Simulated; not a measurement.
A user runs the unnamed code on K₂TlGaI₆ (Fm-3m, 10 atoms in the cell) and asks whether the run is sound. The aim is a self-consistent single point with DFT, PBE, plane waves, default PAW files.

Input:

Input for the unnamed code:
```yaml
# K2TlGaI6
crystal:
  lattice:
    - [0.000000, 6.043822, 6.043822]
    - [6.043822, 0.000000, 6.043822]
    - [6.043822, 6.043822, 0.000000]
  atoms:
    - { symbol: K, position: [0.250000, 0.250000, 0.250000] }
    - { symbol: K, position: [0.750000, 0.750000, 0.750000] }
    - { symbol: Tl, position: [0.500000, 0.500000, 0.500000] }
    - { symbol: Ga, position: [0.000000, 0.000000, 0.000000] }
    - { symbol: I, position: [0.749100, 0.250900, 0.250900] }
    - { symbol: I, position: [0.250900, 0.749100, 0.749100] }
    - { symbol: I, position: [0.250900, 0.749100, 0.250900] }
    - { symbol: I, position: [0.749100, 0.250900, 0.749100] }
    - { symbol: I, position: [0.250900, 0.250900, 0.749100] }
    - { symbol: I, position: [0.749100, 0.749100, 0.250900] }
basis:
  ecutwfc: 105.0
kpoints:
  mp_grid:
    grid: [4, 4, 4]
hamiltonian:
  xc: pbe
  pseudopotentials:
    kind: paw
scf:
  occupations:
    method: gaussian
    width: 0.1
output:
  forces: true
  eigenvalues: true
  stress: true
```

Output, abridged:

```
WARN basis.ecutwfc = 105 eV is below the records' recommended cutoff, and the density's cutoff is lower with it unless basis.ecutrho_ratio is high enough to …
WARN dft: RAYON_NUM_THREADS=1 ignored (pool sized by the plan → 1); use --threads N
Pseudopotentials: kind: paw
Pseudopotential: K, paw, valence charge 9
Pseudopotential: Tl, paw, valence charge 13
Pseudopotential: Ga, paw, valence charge 13
Pseudopotential: I, paw, valence charge 17
Crystal: 10 atoms, lattice volume = 441.535 Å³
Basis set: ecut = 105 eV, 1067 PW (Γ), exchange–correlation on 60×60×60 points (8 copies of the dense FFT grid, shifted against one another)
Bands: 88, of which v1, the nominal top of the filled ones, is band 73 counted from 1 (72 counted from 0)
Symmetry: 48 space group operations
Space group: Fm-3m (ITA 225), of the structure as read, at distance tolerance 7.6e-5 Å
k-points: 8 of 64
Initial density: superposition of atomic densities (neutral atoms: chi_scale 0, normalization atom), corrected by the library's trained network
Initial wavefunctions: pseudopotential atomic-orbital guess
Eigensolver: davidson
Functional: x = pbe(κ = 0.804, μ = 0.2195149727645171), c = pbe(β = 0.06672455060314922)
SCF iter   1: F=—  HF=-61332.246749 eV  |F-HF|=—  |Δ(HF+E_count)|=         —  Δρ=6.70e-1  dr2=1.21e3  ethr=1.77e-3  ⟨swp⟩=6.0  Hψ=2748  notcnv=0  defer=12
all-band conjugate gradients solve this SCF's bands
preconditioner: auto → LDOS
SCF iter   2: F=—  HF=-60776.408088 eV  |F-HF|=—  |Δ(HF+E_count)|=    5.56e2  Δρ=3.04e-1  dr2=4.35e2  ethr=1.77e-3  ⟨swp⟩=5.2  Hψ=3034  notcnv=0  defer=72
   [... lines left out ...]
SCF iter   9: F=—  HF=-60541.108181 eV  |F-HF|=—  |Δ(HF+E_count)|=   1.21e-2  Δρ=4.76e-5  dr2=1.12e-5  ethr=3.34e-8  ⟨swp⟩=2.0  Hψ=1225  notcnv=0  defer=69
SCF iter  10: F=—  HF=-60541.108180 eV  |F-HF|=—  |Δ(HF+E_count)|=   1.90e-6  Δρ=8.77e-6  dr2=3.98e-7  ethr=7.64e-9  ⟨swp⟩=2.0  Hψ=949  notcnv=0  defer=69
SCF iter  11: F=-60541.108180 eV  HF=-60541.108180 eV  |F-HF|=2.26e-10  |Δ(HF+E_count)|=   1.00e-7  Δρ=1.20e-6  dr2=5.10e-9  ethr=6.85e-11  ⟨swp⟩=10.6  Hψ=2789  notcnv=0
SCF 1 converged in 11 iterations: F = -60541.108180 eV  dr2 = 5.10e-9
Free energy (F): -60541.108180 eV
Internal energy: -60541.033398 eV  (E = F + TS)
E sigma→0 (E₀):  -60541.070789 eV
Entropy (-TS):   -0.074781 eV (-7.478 meV/atom)
Fermi energy:    -2.624860 eV
--- Forces (eV/Å), atoms counted from 1 ---
  atom   1  K      0.00000000    -0.00000000     0.00000000
  atom   2  K      0.00000000    -0.00000000    -0.00000000
  atom   3  Tl     0.00000000    -0.00000000    -0.00000000
  atom   4  Ga     0.00000000    -0.00000000    -0.00000000
  atom   5  I      2.34162133    -0.00000000     0.00000000
  atom   6  I     -2.34162133     0.00000000     0.00000000
  atom   7  I      0.00000000     2.34162133     0.00000000
   [... lines left out ...]
  atom  10  I     -0.00000000    -0.00000000    -2.34162133
--- Stress (GPa, compression-positive) ---
       38.989433      -0.000000      -0.000000
        0.000000      38.989433      -0.000000
       -0.000000      -0.000000      38.989433
  P = ⅓ Tr σ = 38.9894 GPa (389.894 kbar)
  The stress holds the Pulay correction. Without it, at fixed plane waves, as pw.x and ABINIT print it: P = -2172.6311 GPa
```

Task: Is this run sound? If not, what is wrong?

Result: The run is not sound. The fault is a basis or grid far too coarse for these potentials. Far below the cutoff that the potentials were made for, the basis cannot represent the orbitals near the nuclei, and energies, forces and above all the stress go wrong. To fix it, restore the cutoff that the potentials need and check convergence. The run converged in 11 iterations without an error; against the sound input the free energy rises by 285 eV/atom, the pressure goes from 0.26 to 38.99 GPa and the largest force goes from 0.618 to 2.342 eV/Å. At a fixed set of plane waves, without the program's Pulay estimate, the pressure is -2172.63 GPa against 0.25 GPa.

The sound input it was made from differs as follows (other fixes are possible):
```diff
-  ecutwfc: 105.0
+  ecutwfc: 420.0 eV
-    width: 0.1
+    width: 0.1 eV
```

With that input, the run converged in 7 iterations: free energy E − TS (on the zero of these files) -63387.6983 eV; Fermi level (on the code's own zero) 4.23 eV; pressure 0.26 GPa; largest force (vector length) 0.618 eV/Å (DFT, PBE, plane waves, default PAW files).

On the sound input: the starting cell was generated: these elements placed on a structure prototype, without a prior relaxation; it need not be a known phase or ordering of this composition. Spin-orbit coupling is off. The unnamed code's pressure includes its estimate of the finite-basis (Pulay) stress. The run gives no clean gap (levels at the Fermi energy touch, overlap or are partly filled at this smearing), which alone does not show that the compound is a metal.
